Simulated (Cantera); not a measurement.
Predominance diagram of Li at 1627 °C against the partial pressures of O2 and F2 (log10, bar). Cantera with NASA thermochemical tables; ideal gases at 1 bar, condensed phases pure. Candidates: Li(l), LiF(l), Li2O(l). Only these pure phases compete in this equilibrium. Not in the tables: the peroxide.

```
log p(F2) \ log p(O2)
        columns: -17, -16.1, -15.2, -14.3, -13.4, -12.5, -11.6, -10.7, -9.8, -8.9, -8.1, -7.2, -6.3, -5.4, -4.5, -3.6, -2.7, -1.8, -0.9, 0
      0  A A A A A A A A A A A A A A A A A A A A
   -2.3  B B B B B B B B B B B B B B B B B B B B
   -4.7  B B B B B B B B B B B B B B B B B B B B
     -7  B B B B B B B B B B B B B B B B B B B B
   -9.3  B B B B B B B B B B B B B B B B B B B B
  -11.7  B B B B B B B B B B B B B B B B B B B B
    -14  B B B B B B B B B B B B B B B B B B B B
  -16.3  B B B B B B B B B B B B B B B B B B C C
  -18.7  B B B B B B B B B B B B B C C C C C C C
    -21  B B B B B B B C C C C C C C C C C C C C
```

A: out of reach (another gas would pass 10 bar, or a non-metal would condense); B: LiF(l); C: Li2O(l).
